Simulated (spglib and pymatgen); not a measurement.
## LiNd$_{2}$IrO$_{6}$ in P2₁/c

Space group P2₁/c (No. 14); a = 5.452 Å, b = 5.841 Å, c = 9.460 Å, α = γ = 90.00°, β = 124.62°

```json
[
 {"atom": "Li", "site": "2a", "symmetry": "-1", "x": "0.0000", "y": "0.0000", "z": "0.0000"},
 {"atom": "Nd", "site": "4e", "symmetry": "1", "x": "0.2297", "y": "0.5737", "z": "0.2483"},
 {"atom": "Ir", "site": "2d", "symmetry": "-1", "x": "0.5000", "y": "0.0000", "z": "0.5000"},
 {"atom": "O", "site": "4e", "symmetry": "1", "x": "0.2674", "y": "0.2888", "z": "0.4469"},
 {"atom": "O", "site": "4e", "symmetry": "1", "x": "0.6470", "y": "0.4704", "z": "0.2458"},
 {"atom": "O", "site": "4e", "symmetry": "1", "x": "0.8483", "y": "0.3125", "z": "0.0485"}
]
```

### Question
List all atoms of the conventional cell.

### Answer
20 atoms, in fractional coordinates:

| atom | x | y | z |
|---|---|---|---|
| Li | 0.0000 | 0.0000 | 0.0000 |
| Li | 0.0000 | 0.5000 | 0.5000 |
| Nd | 0.2297 | 0.5737 | 0.2483 |
| Nd | 0.2297 | 0.9263 | 0.7483 |
| Nd | 0.7703 | 0.0737 | 0.2517 |
| Nd | 0.7703 | 0.4263 | 0.7517 |
| Ir | 0.5000 | 0.0000 | 0.5000 |
| Ir | 0.5000 | 0.5000 | 0.0000 |
| O | 0.2674 | 0.2112 | 0.9469 |
| O | 0.2674 | 0.2888 | 0.4469 |
| O | 0.7326 | 0.7112 | 0.5531 |
| O | 0.7326 | 0.7888 | 0.0531 |
| O | 0.3530 | 0.5296 | 0.7542 |
| O | 0.3530 | 0.9704 | 0.2542 |
| O | 0.6470 | 0.0296 | 0.7458 |
| O | 0.6470 | 0.4704 | 0.2458 |
| O | 0.1517 | 0.6875 | 0.9515 |
| O | 0.1517 | 0.8125 | 0.4515 |
| O | 0.8483 | 0.1875 | 0.5485 |
| O | 0.8483 | 0.3125 | 0.0485 |

The structure is the DFT-relaxed one (GGA, GGA+U or r2SCAN) of Materials Project entry mp-11905. (spglib and pymatgen; tolerance 0.01 Å.)
